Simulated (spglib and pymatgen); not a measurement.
**Ca(ZnSi)$_{2}$ in I4/mmm**

Space group I4/mmm (No. 139); a = b = 4.212 Å, c = 10.100 Å, α = β = γ = 90.00°

```
atom  site  symmetry       x       y       z
----  ----  --------  ------  ------  ------
Ca      2a     4/mmm  0.0000  0.0000  0.0000
Zn      4d      -4m2  0.0000  0.5000  0.2500
Si      4e       4mm  0.0000  0.0000  0.3842
```

Problem. Expand the sites to the full conventional cell.

Solution. 10 atoms, in fractional coordinates:

```json
[
 {"atom": "Ca", "x": "0.0000", "y": "0.0000", "z": "0.0000"},
 {"atom": "Ca", "x": "0.5000", "y": "0.5000", "z": "0.5000"},
 {"atom": "Zn", "x": "0.0000", "y": "0.5000", "z": "0.2500"},
 {"atom": "Zn", "x": "0.0000", "y": "0.5000", "z": "0.7500"},
 {"atom": "Zn", "x": "0.5000", "y": "0.0000", "z": "0.2500"},
 {"atom": "Zn", "x": "0.5000", "y": "0.0000", "z": "0.7500"},
 {"atom": "Si", "x": "0.0000", "y": "0.0000", "z": "0.3842"},
 {"atom": "Si", "x": "0.0000", "y": "0.0000", "z": "0.6158"},
 {"atom": "Si", "x": "0.5000", "y": "0.5000", "z": "0.1158"},
 {"atom": "Si", "x": "0.5000", "y": "0.5000", "z": "0.8842"}
]
```

The structure is the DFT-relaxed one (GGA, GGA+U or r2SCAN) of Materials Project entry mp-12137. Analysis: spglib and pymatgen, 0.01 Å.
